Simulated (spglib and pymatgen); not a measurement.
# K3ErF6: a form to analyse

K3ErF6: monoclinic, a = 6.2438 Å, b = 6.5290 Å, c = 10.7852 Å, α = 90.00°, β = 124.40°, γ = 90.00°.

Problem. Compute d for (-1 2 0) and (-1 3 -2) and their interplanar angle.

Solution. d(-1 2 0) = 2.757 Å, d(-1 3 -2) = 1.694 Å, angle between normals 18.5°; both lie in the zone [-4 -2 -1].

Problem. Give the spacings of the planes (2 3 -2) and (-1 3 2) and the angle between them.

Solution. d(2 3 -2) = 1.785 Å, d(-1 3 2) = 2.000 Å, angle between normals 55.4°; both lie in the zone [12 -2 9].

Problem. Give the spacings of the planes (-1 1 3) and (-1 0 3) and the angle between them.

Solution. d(-1 1 3) = 3.149 Å, d(-1 0 3) = 3.595 Å, angle between normals 28.8°; both lie in the zone [301].

The structure is the DFT-relaxed one (GGA, GGA+U or r2SCAN) of Materials Project entry mp-1211695. Analysis: spglib and pymatgen, 0.01 Å.
